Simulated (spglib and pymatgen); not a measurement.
**Ho2Sb5 in P2₁/m**

Space group P2₁/m (No. 11); a = 13.1357 Å, b = 4.2048 Å, c = 14.7129 Å, α = γ = 90.00°, β = 102.35°

```
atom  site  symmetry       x       y       z
----  ----  --------  ------  ------  ------
Ho      2e         m  0.3940  0.2500  0.2292
Ho      2e         m  0.6622  0.2500  0.1448
Ho      2e         m  0.6701  0.2500  0.4222
Ho      2e         m  0.0478  0.7500  0.3638
Sb      2e         m  0.1407  0.2500  0.2223
Sb      2e         m  0.1424  0.2500  0.5187
Sb      2e         m  0.1529  0.2500  0.8247
Sb      2e         m  0.4200  0.2500  0.0251
Sb      2e         m  0.0302  0.7500  0.1013
Sb      2e         m  0.8617  0.2500  0.3231
Sb      2e         m  0.2810  0.7500  0.0604
Sb      2e         m  0.2877  0.7500  0.3498
Sb      2e         m  0.4238  0.2500  0.7346
Sb      2e         m  0.4240  0.2500  0.4474
```

Q: Expand the sites to the full conventional cell.

A: 28 atoms, in fractional coordinates:

```json
[
 {"atom": "Ho", "x": "0.3940", "y": "0.2500", "z": "0.2292"},
 {"atom": "Ho", "x": "0.6060", "y": "0.7500", "z": "0.7708"},
 {"atom": "Ho", "x": "0.3378", "y": "0.7500", "z": "0.8552"},
 {"atom": "Ho", "x": "0.6622", "y": "0.2500", "z": "0.1448"},
 {"atom": "Ho", "x": "0.3299", "y": "0.7500", "z": "0.5778"},
 {"atom": "Ho", "x": "0.6701", "y": "0.2500", "z": "0.4222"},
 {"atom": "Ho", "x": "0.0478", "y": "0.7500", "z": "0.3638"},
 {"atom": "Ho", "x": "0.9522", "y": "0.2500", "z": "0.6362"},
 {"atom": "Sb", "x": "0.1407", "y": "0.2500", "z": "0.2223"},
 {"atom": "Sb", "x": "0.8593", "y": "0.7500", "z": "0.7777"},
 {"atom": "Sb", "x": "0.1424", "y": "0.2500", "z": "0.5187"},
 {"atom": "Sb", "x": "0.8576", "y": "0.7500", "z": "0.4813"},
 {"atom": "Sb", "x": "0.1529", "y": "0.2500", "z": "0.8247"},
 {"atom": "Sb", "x": "0.8471", "y": "0.7500", "z": "0.1753"},
 {"atom": "Sb", "x": "0.4200", "y": "0.2500", "z": "0.0251"},
 {"atom": "Sb", "x": "0.5800", "y": "0.7500", "z": "0.9749"},
 {"atom": "Sb", "x": "0.0302", "y": "0.7500", "z": "0.1013"},
 {"atom": "Sb", "x": "0.9698", "y": "0.2500", "z": "0.8987"},
 {"atom": "Sb", "x": "0.1383", "y": "0.7500", "z": "0.6769"},
 {"atom": "Sb", "x": "0.8617", "y": "0.2500", "z": "0.3231"},
 {"atom": "Sb", "x": "0.2810", "y": "0.7500", "z": "0.0604"},
 {"atom": "Sb", "x": "0.7190", "y": "0.2500", "z": "0.9396"},
 {"atom": "Sb", "x": "0.2877", "y": "0.7500", "z": "0.3498"},
 {"atom": "Sb", "x": "0.7123", "y": "0.2500", "z": "0.6502"},
 {"atom": "Sb", "x": "0.4238", "y": "0.2500", "z": "0.7346"},
 {"atom": "Sb", "x": "0.5762", "y": "0.7500", "z": "0.2654"},
 {"atom": "Sb", "x": "0.4240", "y": "0.2500", "z": "0.4474"},
 {"atom": "Sb", "x": "0.5760", "y": "0.7500", "z": "0.5526"}
]
```

Structure: Materials Project mp-11140, relaxed with DFT. Worked out with spglib and pymatgen to 0.01 Å.
